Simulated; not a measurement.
Consider interstitial Li in amorphous Si30O12N32 (a melt-quenched model of 74 atoms), charge state +1. The step: a concerted move, in which Li travels most; the atom moves 2.99 Å along (-0.09, -0.17, -0.25) of the unit cell; the moving atom starts with neighbours N at 1.93, N at 2.29; O at 2.01 Å and ends with N at 2.04; O at 1.97, O at 2.11 Å. DFT values are from the program (plane-wave PAW, 420 eV unless said) in a cell of 74 host sites, spin-restricted, static, with no finite-size correction. The charge state is imposed; whether it is stable for some Fermi level was not computed. Sites that were not tried may lie lower. The start lies 0.060 eV above the lowest site run (PBE). For the PBE band: the saddle point's order was not checked.

```tsv
Level	Forward barrier (eV)	Cost of the band or of the saddle's single point
PBE, the Γ point alone, band relaxed	0.32	very roughly 7 core-minutes
PBE, a 2×2×2 k-point mesh shifted by half a step, same geometries	0.31	around 60 core-seconds (rough)
r2SCAN at 500 eV, the Γ point alone, same geometries	?	very roughly 30 core-seconds
HSE06, Γ point alone, same geometries	0.15	very roughly 2.2 core-minutes
```

Q: Fill in the missing entries.

A: 
- r2SCAN at 500 eV, the Γ point alone, same geometries, Forward barrier (eV): 0.20

The program is a first-principles code.
